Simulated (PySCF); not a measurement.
Gas-phase reaction: (CH3)3Si + CH3Si(OH)3 + 2 CH = 2 SiH4 + 3 CH3CO (acetyl)

Energies from PySCF, thermal terms from the rigid-rotor harmonic-oscillator model, ideal gas at 1 bar. † marks an energy on the PBE0/def2-TZVP geometry and frequencies. Open shells (unrestricted): (CH3)3Si (multiplicity 2), CH (multiplicity 2), CH3CO (acetyl) (multiplicity 2); the rest are closed-shell singlets. Spin-orbit splitting is ignored; it lowers the true energy and changes the entropy of CH. (CH3)3Si, CH3Si(OH)3: computed as isolated molecules; such fragments, hydroxides, amides, oligomers or adducts are transient or little studied in the gas. Warning, spin contamination: CH (PBE0/def2-SVP†, r2SCAN/def2-TZVP†, LDA/def2-TZVP†, ωB97X-V/def2-TZVP†).

LDA/def2-TZVP† gives ΔH°(298 K) = -278 kJ.

Question: What do r2SCAN/def2-TZVP†, ωB97X-V/def2-TZVP†, PBE0/def2-SVP† give?

Answer: r2SCAN/def2-TZVP†: -198 kJ; ωB97X-V/def2-TZVP†: -193 kJ; PBE0/def2-SVP†: -304 kJ. For scale, ΔH°(298 K) is -278 kJ at this level, -166 kJ at ωB97M-V/def2-TZVP†, and runs from -498 to -120 kJ over the 14 levels computed.
